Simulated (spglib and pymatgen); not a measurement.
Consider the following.

```xyz
6
Lattice="4.7557 0.0000 0.0000 -2.3779 4.1186 0.0000 0.0000 0.0000 7.5782" Properties=species:S:1:pos:R:3 pbc="T T T"
Yb     0.0000     0.0000     5.7417
Yb     0.0000     0.0000     1.9526
Zn     2.3779     1.3729     7.1347
Zn     0.0000     2.7457     3.3456
Pb     2.3779     1.3729     4.1063
Pb     0.0000     2.7457     0.3172
```

Question: Reduce this cell to its standard setting and name the space group.

Answer: Hexagonal, point group 6mm, Pearson symbol hP6; the primitive cell holds 6 atoms. Sites, in one of the equivalent choices of origin:

Space group P6₃mc (No. 186); a = b = 4.756 Å, c = 7.578 Å, α = β = 90.00°, γ = 120.00°

```tsv
atom	site	symmetry	x	y	z
Yb	2a	3m.	0.0000	0.0000	0.2577
Zn	2b	3m.	0.3333	0.6667	0.4415
Pb	2b	3m.	0.3333	0.6667	0.0419
```

Coordinates from mp-1077097 of the Materials Project (computed, not measured). Worked out with spglib and pymatgen to 0.01 Å.
